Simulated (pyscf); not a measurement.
H₃C–Ge(OH)(OH)–OH + H₂C=O → H₃C–CH₂–O–Ge(OH)(OH)–OH, an addition across a multiple bond or ene-type step (singlet surface; C–Ge broken, Ge–O, C–C formed). PySCF, gas phase, ωB97X-D3(BJ)/def2-SVP geometries. Energies in eV from the separated reactants.

Small-basis levels: PySCF, no dispersion term, spherical d functions. GFN2-xTB: tblite. Cost: rough CPU time at the saddle relative to B3LYP/6-31G*+LANL2DZ, from one job on a shared machine.

```json
[
 {"level": "HF/STO-3G", "barrier": "4.49", "reaction energy": "-2.02", "cost": "0.05"},
 {"level": "HF/3-21G", "barrier": "3.04", "reaction energy": "-1.90", "cost": "0.09"},
 {"level": "HF/6-31G*+LANL2DZ", "barrier": "[?]", "reaction energy": "-1.20", "cost": "0.1"},
 {"level": "BP86/6-31G*+LANL2DZ", "barrier": "2.15", "reaction energy": "-1.14", "cost": "2"},
 {"level": "PBE/6-31G*+LANL2DZ", "barrier": "2.02", "reaction energy": "-1.22", "cost": "2"},
 {"level": "B3LYP/3-21G", "barrier": "2.14", "reaction energy": "-1.71", "cost": "0.8"},
 {"level": "M06-2X/6-31G*+LANL2DZ", "barrier": "[?]", "reaction energy": "-1.53", "cost": "3"},
 {"level": "B3LYP/6-311+G**+LANL2DZ", "barrier": "2.58", "reaction energy": "-0.93", "cost": "2"},
 {"level": "GFN2-xTB", "barrier": "1.76", "reaction energy": "-2.05", "cost": "–"},
 {"level": "ωB97M-D3(BJ)/def2-TZVP", "barrier": "[?]", "reaction energy": "-1.19", "cost": "–"}
]
```

What belongs in the gaps?


- HF/6-31G*+LANL2DZ, barrier: 3.49
- M06-2X/6-31G*+LANL2DZ, barrier: 2.22
- ωB97M-D3(BJ)/def2-TZVP, barrier: 2.34

Against the last row the barrier runs from -0.58 (GFN2-xTB) to +2.15 eV (HF/STO-3G). ωB97M-D3(BJ)/def2-TZVP has limits of its own. On the reactant side the descent ends in a complex (not fully relaxed), 0.20 eV under the separated species and 2.58 eV under the saddle at ωB97X-D3(BJ)/def2-TZVP. One saddle was located; it need not be the lowest between these sides. In the def2 sets elements up to Kr have no core potential.
